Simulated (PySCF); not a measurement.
Gas-phase reaction: C₆H₆ + C₃H₆ (cyclic) = 3 C₃H₄ (allene)

Method: PySCF energies plus ideal-gas RRHO corrections (1 bar). 'Table' is the NASA 1993 thermochemical table (part measured, part estimated). † marks an energy on the PBE0/def2-TZVP geometry and frequencies. MP2 freezes the core. All species are closed-shell singlets. B3LYP is the form with VWN-RPA correlation. MP2 isn't extrapolated to the basis-set limit.

Levels: a) r2SCAN/def2-TZVP†; b) B3LYP/def2-TZVP†; c) ωB97X-V/def2-TZVP†; d) BLYP/def2-TZVP†; e) MP2/def2-SVP†.

**Question.** Order the levels by the distance of their ΔH°(298 K) from the table for this reaction, closest first.

**Answer.** a (-3 kJ), c (+22 kJ), b (-59 kJ), e (+80 kJ), d (-109 kJ)

The table gives 437 kJ. The order holds for this reaction alone, and for the 1993 entries, some of which have been revised since.
